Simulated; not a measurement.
Zero-point energy: PBE against PBE0 for 16 period-4 main-group species (kcal/mol; each level at its own relaxed geometries; where no basis is named, def2-TZVP; DFT functionals carry a dispersion term only where D3 is named).

```json
[
 {"species": "GeH3(iBu), singlet", "quantity": "harmonic zero-point energy", "PBE": "88.18", "PBE0": "90.97", "PBE − PBE0": "-2.79"},
 {"species": "[Ga(Me)2(NH3)]+, singlet", "quantity": "harmonic zero-point energy", "PBE": "67.48", "PBE0": "69.49", "PBE − PBE0": "-2.02"},
 {"species": "Ge2H10Si2 (SMILES [GeH3][SiH2][SiH2][GeH3]), singlet", "quantity": "harmonic zero-point energy", "PBE": "48.94", "PBE0": "50.63", "PBE − PBE0": "-1.69"},
 {"species": "Ge2H6O2 (SMILES [OH][GeH2][O][GeH3]), singlet", "quantity": "harmonic zero-point energy", "PBE": "34.66", "PBE0": "36.07", "PBE − PBE0": "-1.42"},
 {"species": "Ga(Me)2Cl, singlet", "quantity": "harmonic zero-point energy", "PBE": "44.31", "PBE0": "45.59", "PBE − PBE0": "-1.27"},
 {"species": "[Ge3H7]+, singlet", "quantity": "harmonic zero-point energy", "PBE": "32.51", "PBE0": "33.77", "PBE − PBE0": "-1.26"},
 {"species": "Ge2H4O2, bonds 3 Ge–H, 3 Ge–O, 1 H–O (Cs), singlet", "quantity": "harmonic zero-point energy", "PBE": "24.80", "PBE0": "25.88", "PBE − PBE0": "-1.08"},
 {"species": "GeF2(OH)2, singlet", "quantity": "harmonic zero-point energy", "PBE": "19.48", "PBE0": "20.35", "PBE − PBE0": "-0.87"},
 {"species": "Ge2H4 (SMILES [GeH2]=[GeH2]), singlet", "quantity": "harmonic zero-point energy", "PBE": "17.49", "PBE0": "18.23", "PBE − PBE0": "-0.74"},
 {"species": "[Ga(Me)Cl]+ (SMILES [CH3][Ga+][Cl]), singlet", "quantity": "harmonic zero-point energy", "PBE": "22.81", "PBE0": "23.48", "PBE − PBE0": "-0.67"},
 {"species": "GeH2Si2, [SiH]1=[Ge]=[SiH]1 (C2v), singlet", "quantity": "harmonic zero-point energy", "PBE": "10.15", "PBE0": "10.66", "PBE − PBE0": "-0.51"},
 {"species": "GeCl3(OH), singlet", "quantity": "harmonic zero-point energy", "PBE": "10.78", "PBE0": "11.28", "PBE − PBE0": "-0.50"},
 {"species": "[F3Ge]+, singlet", "quantity": "harmonic zero-point energy", "PBE": "4.32", "PBE0": "4.63", "PBE − PBE0": "-0.31"},
 {"species": "GaFCl2, singlet", "quantity": "harmonic zero-point energy", "PBE": "2.79", "PBE0": "2.94", "PBE − PBE0": "-0.15"},
 {"species": "[Br3Ge]+, singlet", "quantity": "harmonic zero-point energy", "PBE": "1.85", "PBE0": "1.96", "PBE − PBE0": "-0.11"},
 {"species": "GaBr3, singlet", "quantity": "harmonic zero-point energy", "PBE": "1.64", "PBE0": "1.72", "PBE − PBE0": "-0.08"}
]
```

Over these rows PBE lies above PBE0 in 0 and below it in 16. Mean signed difference -0.97 kcal/mol (median -0.80), mean absolute 0.97 kcal/mol. Range: -2.79 (GeH3(iBu), singlet) to -0.08 (GaBr3, singlet); the mean absolute value is 3.5 % of the mean PBE0 value.

PBE0 is itself an approximate functional, so these are differences between two approximations. How the rows were picked: each rests on the lowest structure that PBE0 found for a species, here main-group singlets alone, and only if it has the bonds drawn (isomer and cluster sets apart). 48 such values of this class stand on points that pass the checks (modes over 15 cm⁻¹, clear bonding, no singlet with degenerate open orbitals and, where defined, T1 under 0.022 for singlets or 0.03 for open shells and <S²> within 0.1 of the pure value); species with a large T1 in CCSD(T) are not taken. For 48 of them PBE reaches like points (same bonds, angles within 12°, torsions within 30°, angle sums at three-coordinate atoms within 8°) that pass too. These 16, one a species, are a random draw from those not tabulated elsewhere. Differences are taken before rounding.
